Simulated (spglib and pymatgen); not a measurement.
# YTiGe in I4/mmm

Space group I4/mmm (No. 139); a = 4.0383 Å, b = 4.0383 Å, c = 15.4223 Å, α = 90.00°, β = 90.00°, γ = 90.00°

| atom | site | symmetry | x | y | z |
|---|---|---|---|---|---|
| Y | 4e | 4mm | 0.0000 | 0.0000 | 0.3253 |
| Ti | 4c | mmm. | 0.0000 | 0.5000 | 0.0000 |
| Ge | 4e | 4mm | 0.0000 | 0.0000 | 0.1218 |

Problem. How many optical modes are there at Γ, of which symmetry, and which show in IR and Raman spectra?

Solution. Point group 4/mmm, 6 atoms in the primitive cell, 18 modes. Γ = 2A1g + 2Eg + 3A2u + B2u + 4Eu. Acoustic: A2u + Eu. IR active: 2A2u + 3Eu. Raman active: 2A1g + 2Eg. Silent: B2u. (Labels as in phonopy's character tables, standard setting.)

Structure: Materials Project mp-10455, relaxed with DFT. By spglib and pymatgen, symprec 0.01 Å.
